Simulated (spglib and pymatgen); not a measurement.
Total pair distribution g(r) of the ideal crystal, all pairs weighted alike, broadened by a Gaussian of σ = 0.08 Å:

(r (Å), g(r)): (1.8, 0.00); (1.9, 0.13); (2.0, 1.28); (2.1, 2.93); (2.2, 1.68); (2.3, 0.66); (2.4, 1.08); (2.5, 1.98); (2.6, 3.33); (2.7, 2.27); (2.8, 0.91); (2.9, 0.97); (3.0, 0.44); (3.1, 0.05); (3.2, 0.01); (3.3, 0.08); (3.4, 0.46); (3.5, 0.95); (3.6, 0.89); (3.7, 0.78); (3.8, 0.97); (3.9, 1.05); (4.0, 1.51); (4.1, 1.33); (4.2, 1.20); (4.3, 1.24); (4.4, 1.13); (4.5, 1.28); (4.6, 1.43); (4.7, 0.99); (4.8, 0.66); (4.9, 1.11); (5.0, 0.98); (5.1, 0.81); (5.2, 1.07); (5.3, 0.92); (5.4, 0.41); (5.5, 0.57); (5.6, 1.26); (5.7, 1.42); (5.8, 0.96); (5.9, 1.04); (6.0, 1.05)

Problem. To which candidate does the pair distribution belong?
A. Hf5NiSn3, P6₃/mcm (No. 193), a = b = 8.5838 Å, c = 5.8536 Å, α = β = 90.00°, γ = 120.00°
B. Hf9NiW4, P6₃/mmc (No. 194), a = b = 8.7217 Å, c = 8.4820 Å, α = β = 90.00°, γ = 120.00°
C. Tm3Ni13B2, P6/mmm (No. 191), a = b = 4.9202 Å, c = 10.9328 Å, α = β = 90.00°, γ = 120.00°
D. Hf3(Ni10B3)2, Fm-3m (No. 225), a = b = c = 10.6537 Å, α = β = γ = 90.00°

Solution. D, Hf3(Ni10B3)2, Fm-3m (No. 225), a = b = c = 10.6537 Å, α = β = γ = 90.00°

Other candidates: Hf9NiW4, DFT-relaxed, Materials Project mp-1192493; Tm3Ni13B2, DFT-relaxed, Materials Project mp-1188278; Hf5NiSn3, DFT-relaxed, Materials Project mp-1212523.

The structure is the DFT-relaxed one (GGA, GGA+U or r2SCAN) of Materials Project entry mp-1193581. Worked out with spglib and pymatgen to 0.01 Å.
